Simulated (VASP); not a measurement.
# CdF2: NMR shieldings, part 4 of 4

Wanted: the shieldings and field gradients at the nuclei of CdF2. The cell is of the fluorite type, one of the forms listed for this formula, which need not be the common one. The start is a cell from a database of measured crystal structures.

VASP 6.6.1, plane waves and PAW; the level of theory is named at each step.

So far. Step 2 (Ground state): The cell has a gap of 3.09 eV on this mesh and a pressure of +6.2 GPa, which holds the misfit of the given cell and coordinates with this functional, and any error of cutoff, mesh and data sets. Spin-orbit coupling is left out, which can shift or reorder these edges.

**4. Another functional, PAW release LDA 64 (continued)**

Level of this step: chemical shifts by linear response (GIPAW), LDA; plane waves and PAW (Cd, F) (VASP).

Parts of OUTCAR (step 4):

```text
The static configuration has the point symmetry O_h .

 Found     29 irreducible k-points:

   NELECT =      26.0000    total number of electrons

  Total       -1.1590930     -1.1590930     -1.1590930     -0.0000000     -0.0000000      0.0000000
  in kB      -47.4904304    -47.4904304    -47.4904304     -0.0000000     -0.0000000      0.0000000
  external PRESSURE =     -47.4904304 kB  Pullay stress =       0.0000000 kB

 POSITION                                       TOTAL-FORCE (eV/Angst)
 -----------------------------------------------------------------------------------
      0.00000      0.00000      0.00000        -0.000000     -0.000000     -0.000000
      4.04100      4.04100      4.04100        -0.000000     -0.000000      0.000000
      1.34700      1.34700      1.34700         0.000000      0.000000      0.000000
 -----------------------------------------------------------------------------------
    total drift:                                0.000000     -0.000000      0.000000

  ORBITAL MAGNETIC SUSCEPTIBILITY, excluding core contribution
 -------------------------------------------------------------
  Approximate magnetic susceptibility, pGv (10^-6 cm^3/mole)
     1        -27.032313          0.000000          0.000000
     2         -0.000000        -27.032313          0.000000
     3         -0.000000          0.000000        -27.032313
 -------------------------------------------------------------
  Approximate magnetic susceptibility, vGv (10^-6 cm^3/mole)
     1        -25.000675         -0.000000          0.000000
     2          0.000000        -25.000675         -0.000000
     3          0.000000         -0.000000        -25.000675

  BDIR labels direction of applied magnetic field (i.e. B0)
  For BDIR==1, B0 along x-axis, etc.
  Induced field listed along cartesian directions for each BDIR
 ------------------------------------------------------------------------------------------
                 EXCLUDING G=0 CONTRIBUTION              INCLUDING G=0 CONTRIBUTION
 ------------------------------------------------------------------------------------------
  ion  BDIR            X           Y           Z                X           Y           Z
          (   iso_shield        span        skew ) (   iso_shield        span        skew )
 ------------------------------------------------------------------------------------------
    1     1    3856.8106      0.0000      0.0000        3869.5001      0.0000      0.0000
          2       0.0000   3856.8106      0.0000           0.0000   3869.5001     -0.0000
          3       0.0000      0.0000   3856.8106           0.0000     -0.0000   3869.5001
          (    3856.8106      0.0000      0.0000 ) (    3869.5001      0.0000      0.0000 )

    2     1     317.5316     -0.0000     -0.0000         330.2212     -0.0000     -0.0000
          2       0.0000    317.5316     -0.0000           0.0000    330.2212     -0.0000
          3       0.0000      0.0000    317.5316           0.0000      0.0000    330.2212
          (     317.5316      0.0000      0.0000 ) (     330.2212      0.0000      0.0000 )

    3     1     317.5316      0.0000     -0.0000         330.2212      0.0000     -0.0000
          2       0.0000    317.5316     -0.0000           0.0000    330.2212     -0.0000
          3       0.0000      0.0000    317.5316           0.0000      0.0000    330.2212
          (     317.5316      0.0000      0.0000 ) (     330.2212      0.0000      0.0000 )
 ------------------------------------------------------------------------------------------

[... 10 parts as in an earlier step ...]

[... 1 further part left out ...]
```

Numbers from this step:

| Property | Result |
| --- | --- |
| free energy (TOTEN) | -12.72 eV |
| Fermi energy | -1.608 eV |
| pressure | -4.749 GPa |
| gap on the k-mesh | 2.797 eV |
| least direct gap on the k-mesh | 3.278 eV |

Valence and core; the G = 0 term is that of a spherical sample. NMR shielding, by row:

```
atom  isotropic shielding (ppm)  span (ppm)  skew  isotropic shielding without the G = 0 term (ppm)
 Cd1                       3870           0     -                                              3857
  F2                      330.2           0     -                                             317.5
  F3                      330.2           0     -                                             317.5
```

Ordered as |Vzz| ≥ |Vxx| ≥ |Vyy|, the program's way. Electric field gradients, by row:

| atom | Vxx (V/Å²) | Vyy (V/Å²) | Vzz (V/Å²) | asymmetry |
| --- | --- | --- | --- | --- |
| Cd1 | -0.001 | -0.001 | 0.003 | - |
| F2 | 0.004 | 0.004 | -0.008 | - |
| F3 | 0.004 | 0.004 | -0.008 | - |

Against the first shielding run the largest change is -95.4 ppm, on Cd1.

**5. Summary**

This step: chemical shifts by linear response (GIPAW), PBE, LDA; plane waves and PAW (VASP 6.6.1).

No new run; the numbers come from the runs before.

Isotropic shieldings. Cost is wall time times ranks on a shared host. Shieldings by setting:

```
                run  ENCUT (eV)  k mesh  Cd1, Wyckoff letter a (ppm)  F2, Wyckoff letter c (ppm)  cost (core minutes)
first shielding run         560   8x8x8                         3965                       347.2                14.24
 another functional         560   8x8x8                         3870                       330.2                13.97
```

**6. Results**

| Quantity | Value |
| --- | --- |
| Cd, isotropic shielding | 3964.9 ppm |
| F, isotropic shielding | 347.2 ppm |

In words: At PBE, in the first shielding run, the isotropic shieldings are Cd 3964.9 ppm; F 347.2 ppm. In the first shielding run all tensors are isotropic to 0.5 ppm, as the cubic site symmetry asks. In the undistorted cell the field gradients vanish by symmetry; what its table shows is numerical noise. Against the first shielding run, the one with another functional moves the shieldings by at most 95 ppm. Shifts were not obtained, since a shift is the shielding of a reference compound, computed alike, less these values. The G = 0 term is the part set by the sample's shape, taken here for a sphere. Spin-orbit effects on the shifts of and near heavy atoms are left out. No finer mesh was run, so convergence in it isn't shown. VASP's guide advises LASPH and NLSPLINE for shieldings, which this input doesn't set; the effect wasn't tested. The cell is of the fluorite type, one of the forms listed for this formula, which need not be the common one. The given cell is kept, although it stands at +6.2 GPa at PBE and ENCUT = 560 eV, which holds the mismatch of the given cell with this functional, any error of the entry itself and any basis-set error.

Wall times in the study that this comes from, which may hold more runs than are used here (VASP, CdF2, 3 atoms), all on 2 MPI ranks of AMD EPYC 7R43 (Zen 3), shared host:

| run | level | k-mesh | cutoff | wall time |
| --- | --- | --- | --- | --- |
| SCF | PBE | 6×6×6 | 520 eV | 12 s |
| NMR shieldings and field gradients | PBE | 8×8×8 | 560 eV | 7.1 min |
| NMR shieldings and field gradients | LDA | 8×8×8 | 560 eV | 7 min |

[Lines on the potential files, build, host, timing and source positions are cut from VASP's logs without a mark.]

[Logs are printed without paths, hosts, clocks, repeated set-up lines and the standing remarks that a program may print on its own settings, such as how far it seeks lower states.]

[Hosts, paths, dates, database ids (printed as entryN), source tags and the programs' standing remarks are cut or masked in the printed files.]
